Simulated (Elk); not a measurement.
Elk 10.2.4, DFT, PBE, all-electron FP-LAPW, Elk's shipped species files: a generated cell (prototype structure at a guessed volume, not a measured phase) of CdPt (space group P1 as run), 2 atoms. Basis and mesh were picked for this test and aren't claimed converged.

- cell = 3.02, 3.02, 3.96 Å; 90, 90, 90°
- task = ground state
- xctype = 20
- swidth = 0.004 Hartree
- k mesh (ngridk) = 7×7×6
- maxscl = 100
- rgkmax = 7 (default)
- empty states an atom (nempty) = 4 (default)
- epspot (Hartree) = 1e-06 (default)
- epsengy (Hartree) = 0.0001 (default)
- k-points after symmetry = 294
- largest matrix size = 134
- valence states = 32

Settings of this run: mixtype = 3, mixsdb = 5, broydpm = [0.1, 0.15], tefvit = false; 4 threads, 1 BLAS thread.

```
loop  total energy (Hartree)  RMS change in potential
----  ----------------------  -----------------------
1             -24040.0053429                        -
2             -24040.1252834             0.1875305640
3             -24040.9359605             0.1787205396
4             -24041.0703394             0.1758213251
5             -24041.3478136             0.1603452187
6             -24041.7149291             0.1300124643
7             -24043.7221089         0.4723038316E-02
8             -24043.2902441         0.1596061546E-02
9             -24043.1843748         0.1529824071E-02
10            -24043.0938288         0.8539707667E-03
11            -24043.0145648         0.3113957999E-03
12            -24042.9710979         0.8793893718E-04
13            -24042.9621527         0.5312238502E-04
14            -24042.9613471         0.4188317766E-04
15            -24042.9604704         0.2507374111E-04
16            -24042.9596439         0.1059134823E-04
17            -24042.9596498         0.1054689323E-04
18            -24042.9596699         0.9226276870E-05
19            -24042.9592461         0.6833186489E-05
20            -24042.9584852         0.4865004083E-05
21            -24042.9580896         0.3360604993E-05
22            -24042.9581199         0.1672134080E-05
23            -24042.9583025         0.4820178142E-06
24            -24042.9583043         0.3297525930E-06
25            -24042.9582790                        -
```

It converged after 25 self-consistent loops.

Q: Which change of one setting makes this cycle converge in far fewer steps?

A: This is not unique; one that fits is broydpm = [0.7, 0.15] (13 self-consistent loops) or broydpm = [0.4, 0.01] (13 self-consistent loops), all else kept. The other changes of this size gave: broydpm = [0.4, 0.15] (default) (16); broydpm = [0.4, 0.5] (17); broydpm = [0.2, 0.15] (19); broydpm = [0.05, 0.15] (35). The first change moves the result by: energy 0.057 meV/atom. Counts are of single runs.
